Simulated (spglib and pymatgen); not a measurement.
```cif
data_Au4La4
_chemical_formula_sum 'La4 Au4'
_space_group_name_H-M_alt 'Pnma'
_space_group_IT_number 62
_space_group_name_Hall '-P 2ac 2n'
_cell_length_a 7.65052
_cell_length_b 4.89360
_cell_length_c 5.88454
_cell_angle_alpha 90.000
_cell_angle_beta 90.000
_cell_angle_gamma 90.000
loop_
_atom_site_label
_atom_site_type_symbol
_atom_site_symmetry_multiplicity
_atom_site_Wyckoff_symbol
_atom_site_fract_x
_atom_site_fract_y
_atom_site_fract_z
_atom_site_occupancy
La1 La 4 c 0.18783 0.25000 0.64701 1
Au1 Au 4 c 0.03993 0.25000 0.15131 1
```

**Question.** Decompose the zone-centre vibrations into irreducible representations and say which are IR or Raman active.

**Answer.** Point group mmm, 8 atoms in the primitive cell, 24 modes. Γ = 4Ag + 2B1g + 4B2g + 2B3g + 2Au + 4B1u + 2B2u + 4B3u. Acoustic: B1u + B2u + B3u. IR active: 3B1u + B2u + 3B3u. Raman active: 4Ag + 2B1g + 4B2g + 2B3g. Silent: 2Au. (Labels as in phonopy's character tables, standard setting.)

The structure is the DFT-relaxed one (GGA, GGA+U or r2SCAN) of Materials Project entry mp-1025399. Worked out with spglib and pymatgen to 0.01 Å.
